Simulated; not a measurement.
System: C6H11, net charge 0, doublet state. It need not be the lowest isomer of its formula. 
Geometry from a B3LYP-D3(BJ)/def2-TZVP optimisation:
SMILES: [CH2]C1CCCC1
```xyz
17

C      2.0264    -0.8890     0.3675
C      0.6091    -0.4768     0.4579
C     -0.2711    -0.9119    -0.7403
C     -1.5480    -0.0702    -0.5972
C     -1.1096     1.2380     0.1155
C      0.3805     1.0500     0.4622
H      2.6616    -0.4691    -0.4031
H      2.4443    -1.6567     1.0028
H      0.1632    -0.8968     1.3663
H      0.2541    -0.6625    -1.6668
H     -0.4601    -1.9857    -0.7510
H     -2.0205     0.1201    -1.5614
H     -2.2792    -0.6042     0.0125
H     -1.2626     2.1157    -0.5132
H     -1.6986     1.3946     1.0203
H      1.0124     1.4966    -0.3108
H      0.6613     1.5078     1.4110
```
Charge 0, spin multiplicity 2.


Quantity: enthalpy of formation at 298 K (from the atomisation energy, B3LYP-D3(BJ)/def2-TZVP harmonic zero-point and thermal terms from the program, and the atoms' enthalpies of formation in the G2/97 table; no spin-orbit terms, and no core term in the frozen-core levels), in eV. Valence correlation only, unless marked. UHF or UKS for open shells. No spin-orbit coupling. Non-relativistic. The coupled-cluster limit lacks core correlation, which all-electron functionals hold. CBS marks a two-point X^-3 extrapolation of the correlation energy; Hartree-Fock from the larger set. The bracket is a focal-point correction in the basis named.

| level | program | enthalpy of formation at 298 K (eV) |
|---|---|---|
| PBE-D3(BJ)/def2-TZVPD | unnamed code + dftd3 | -0.45 |
| revPBE-D4/def2-TZVPD | unnamed code + dftd4 | 1.06 |
| r2SCAN/def2-TZVPD | unnamed code | 0.90 |
| B3LYP-D4/def2-TZVPD | unnamed code + dftd4 | 1.12 |

Predict the RI-MP2/CBS(cc-pVTZ,cc-pVQZ)+[CCSD(T)-MP2]/cc-pVTZ result.

1.15 eV, so B3LYP-D4/def2-TZVPD differs from it by -0.03 eV.
